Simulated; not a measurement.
Input file for the program: R-CCSD(T)/def2-SVP on CH3FOPb (SMILES C[O][Pb][F]), a point of a torsion scan. Elements past Kr take the def2 small-core potentials; no spin–orbit coupling. The run froze 12 orbitals, filled d shells among them.

Input for the program:
```yaml
crystal:
  periodic: [false, false, false]
  atoms:
    - {symbol: C, position_ang: [-1.04910458, -0.08614662, 0.16899142]}
    - {symbol: O, position_ang: [0.06766289, 0.73298940, 0.26256691]}
    - {symbol: Pb, position_ang: [2.09189689, 1.01136483, 0.00144247]}
    - {symbol: F, position_ang: [2.85405323, -0.79929724, -0.78080222]}
    - {symbol: H, position_ang: [-0.79828333, -1.07461087, -0.22936245]}
    - {symbol: H, position_ang: [-1.79220649, 0.38093053, -0.48825559]}
    - {symbol: H, position_ang: [-1.49737546, -0.20948890, 1.16204500]}
basis:
  gaussian:
    orbitals: def2-SVP
magnetization: {spin_polarized: false}
correlation: {method: ccsd_t, electrons: outside_noble_gas}
scf: {lower_state_search: off}
```

The head of its log:

```
WARN dft: RAYON_NUM_THREADS=1 ignored (pool sized by the plan → 1); use --threads N
Functional definition: HF
these checks for a lower state are left out or cut short: stability, starts, cluster_reference, orbital_swaps, neighbouring_geometries, increment
integrals: 0.08 GiB planned
904 factors; integrals over basis functions are off by at most 1.3e-3 eV
mean field: 0.22 GiB planned
mean field evaluation 1: about -11032.1515 eV, gradient 4.7e1 eV
mean field evaluation 2: about -11032.2712 eV, gradient 4.7e1 eV
mean field evaluation 4: about -11036.7387 eV, gradient 2.9e0 eV
mean field evaluation 8: about -11036.7916 eV, gradient 3.9e-1 eV
mean field -11036.79251025 eV, -405.5946437451 hartree, gradient 3.2e-6 eV, S^2 0.000000; 0 other end points of the search recorded, 0 dependent functions left out
12 core orbitals not correlated, not the lowest: weight in the atoms' cores, before any rotation towards them, 0.919 or more for the frozen orbitals, at most 0.081 for the correlated occupied ones
reference -11036.79251025 eV, -405.5946437451 hartree; 12, 12 occupied and 59, 59 virtual orbitals, 904 factors
```

### Question
What total energy does the run end on?

### Answer
-406.2149 hartree (reference determinant -405.5946, T1 diagnostic 0.022).
